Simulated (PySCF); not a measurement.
Gas-phase reaction: InBr3 + BrF = InF + 2 Br2

Method: PySCF energies (xtb for GFN2) plus ideal-gas RRHO corrections (1 bar). † marks an energy on the PBE0/def2-TZVP geometry and frequencies; other levels use their own. CCSD(T) freezes the core. All species are closed-shell singlets. In: scalar-relativistic def2 core potential, no spin-orbit coupling. Br: all electrons, no relativistic terms. CCSD(T) isn't extrapolated to the basis-set limit.

| level | ΔH°(298 K), kJ |
|---|---|
| CCSD(T)/def2-TZVPP† | ___ |
| GFN2-xTB | -1 |
| HF/def2-TZVP† | 203 |
| PBE/def2-TZVP† | 140 |
| LDA/def2-TZVP† | ___ |
| ωB97X-V/def2-TZVP† | ___ |

### Question
Fill in the missing entries.

### Answer

- CCSD(T)/def2-TZVPP†, ΔH°(298 K), kJ: 182
- LDA/def2-TZVP†, ΔH°(298 K), kJ: 173
- ωB97X-V/def2-TZVP†, ΔH°(298 K), kJ: 188
